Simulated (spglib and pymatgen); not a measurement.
Simulated powder pattern, Cu Kα, λ = 1.54184 Å (kinematic, ideal powder, no thermal factors, no anomalous dispersion; the 14 strongest lines at most, above 1 %, up to 2θ = 90°):

```tsv
2θ (°)	I/Imax (%)
29.00	49
29.14	100
29.22	49
29.24	99
41.64	56
41.88	26
51.43	21
51.62	34
51.76	20
51.82	21
51.88	31
60.42	17
60.65	17
68.34	9.7
```

To which candidate does the pattern belong?
(A) Ba2NdTaO6, C2/m (No. 12), a = 10.5758 Å, b = 6.1130 Å, c = 6.1576 Å, α = γ = 90.00°, β = 125.33°
(B) Ba2NdIrO6, Fm-3m (No. 225), a = b = c = 8.5925 Å, α = β = γ = 90.00°
(C) Ba2TaTlO6, Fm-3m (No. 225), a = b = c = 8.5297 Å, α = β = γ = 90.00°
(D) BaNd2NiO5, Immm (No. 71), a = 3.8641 Å, b = 5.9871 Å, c = 11.8107 Å, α = β = γ = 90.00°

A, Ba2NdTaO6, C2/m (No. 12), a = 10.5758 Å, b = 6.1130 Å, c = 6.1576 Å, α = γ = 90.00°, β = 125.33°

Other candidates: BaNd2NiO5, DFT-relaxed, Materials Project mp-18763; Ba2NdIrO6, DFT-relaxed, Materials Project mp-1079169; Ba2TaTlO6, DFT-relaxed, Materials Project mp-1205650.

Coordinates from mp-1205600 of the Materials Project (computed, not measured). (spglib and pymatgen; tolerance 0.01 Å.)
